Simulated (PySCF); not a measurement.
Al(AsH2)(H)(OMe) (CH6AlAsO), SMILES C[O][AlH][AsH2].

The structure is a stationary point at ωB97X-D3(BJ)/def2-SVP. The structure was generated by enumeration; whether it is a known compound was not checked. One conformer was computed; it need not be the lowest.

All values below come from TDA-CAM-B3LYP/def2-SVPD (PySCF 2.14.0).

Vertical excitations. The molecule is in vacuum.

Task: List the lowest excited states. (Estimate from the structure and the level; the computed values follow.)

Result: 
```csv
state,energy (eV),λ (nm),f,main pairs
S1,5.17,240,0.009,HOMO→LUMO 90 %
S2,5.95,208,0.027,"HOMO→LUMO+1 40 %, HOMO→LUMO+2 26 %, HOMO→LUMO+4 15 %, HOMO→LUMO+3 15 %"
S3,6.06,205,0.100,"HOMO→LUMO+2 38 %, HOMO→LUMO+1 37 %, HOMO−1→LUMO 12 %"
S4,6.38,194,0.077,"HOMO−1→LUMO 48 %, HOMO−2→LUMO 24 %, HOMO→LUMO+1 8 %"
S5,6.67,186,0.027,"HOMO−2→LUMO 42 %, HOMO−1→LUMO 21 %, HOMO−3→LUMO 21 %, HOMO→LUMO+3 6 %"
S6,6.79,183,0.115,"HOMO→LUMO+4 39 %, HOMO→LUMO+3 23 %, HOMO−2→LUMO 10 %, HOMO−3→LUMO 9 %"
S7,7.05,176,0.044,"HOMO−3→LUMO 26 %, HOMO→LUMO+4 22 %, HOMO−2→LUMO 11 %, HOMO→LUMO+2 7 %"
S8,7.08,175,0.007,HOMO−1→LUMO+1 61 %
S9,7.24,171,0.200,"HOMO−2→LUMO+1 41 %, HOMO→LUMO+3 15 %, HOMO−3→LUMO 13 %, HOMO−2→LUMO+2 7 %"
S10,7.43,167,0.158,"HOMO−2→LUMO+1 21 %, HOMO→LUMO+3 15 %, HOMO→LUMO+2 11 %, HOMO−3→LUMO 9 %"
T1,4.59,270,0,HOMO→LUMO 91 %
T2,5.44,228,0,"HOMO→LUMO+2 60 %, HOMO→LUMO+4 23 %"
T3,5.49,226,0,"HOMO→LUMO+1 59 %, HOMO→LUMO+3 25 %"
T4,5.82,213,0,"HOMO−1→LUMO 52 %, HOMO→LUMO+3 12 %, HOMO→LUMO+4 10 %, HOMO→LUMO+1 8 %"
```
Triplets are in the Tamm–Dancoff approximation.
